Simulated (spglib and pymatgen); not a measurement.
# TmIr in Pm-3m

Space group Pm-3m (No. 221); a = b = c = 3.3566 Å, α = β = γ = 90.00°

```json
[
 {"atom": "Tm", "site": "1b", "symmetry": "m-3m", "x": "0.5000", "y": "0.5000", "z": "0.5000"},
 {"atom": "Ir", "site": "1a", "symmetry": "m-3m", "x": "0.0000", "y": "0.0000", "z": "0.0000"}
]
```

Problem. Do the factor-group analysis of the Γ-point phonons.

Solution. Point group m-3m, 2 atoms in the primitive cell, 6 modes. Γ = 2T1u. Acoustic: T1u. IR active: T1u. Raman active: none. Silent: none. (Labels as in phonopy's character tables, standard setting.)

Coordinates from mp-11483 of the Materials Project (computed, not measured). Worked out with spglib and pymatgen to 0.01 Å.
